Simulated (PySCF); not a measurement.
Gas-phase reaction: SiH2(NH2)2 + 3 H2SiNH = 2 Si2H5 + 5 NH

Method: PySCF energies plus ideal-gas RRHO corrections (1 bar). † marks an energy on the PBE0/def2-TZVP geometry and frequencies. Open shells (unrestricted): Si2H5 (multiplicity 2), NH (multiplicity 3); the rest are closed-shell singlets. No R ln 2 is added for the mirror-image form of SiH2(NH2)2. SiH2(NH2)2, H2SiNH, Si2H5: computed as isolated molecules; such fragments, hydroxides, amides, oligomers or adducts are transient or little studied in the gas. The harmonic model lacks anharmonicity and excited electronic states, which grow with temperature; levels with a mode under 35 cm⁻¹ are left out. Internal rotation in SiH2(NH2)2, Si2H5 is treated as a harmonic vibration of one conformer, which makes the entropy rough.

ΔH° and ΔS° at 298 K: HF/def2-TZVP† 892 kJ, 463 J/K; M06-2X/def2-TZVP† 1874 kJ, 463 J/K; PBE/def2-TZVP† 1907 kJ, 463 J/K.

Q: With the heat capacities included, give log10 K (1 bar) at 800, 1200, 1400, 1600, 1800 K from HF/def2-TZVP†, M06-2X/def2-TZVP†, PBE/def2-TZVP†.

A: 
```csv
T (K),HF/def2-TZVP†,M06-2X/def2-TZVP†,PBE/def2-TZVP†
800,-33.4,-97.6,-99.7
1200,-13.8,-56.5,-57.9
1400,-8.2,-44.8,-46.0
1600,-4.0,-36.0,-37.1
1800,-0.7,-29.2,-30.2
```
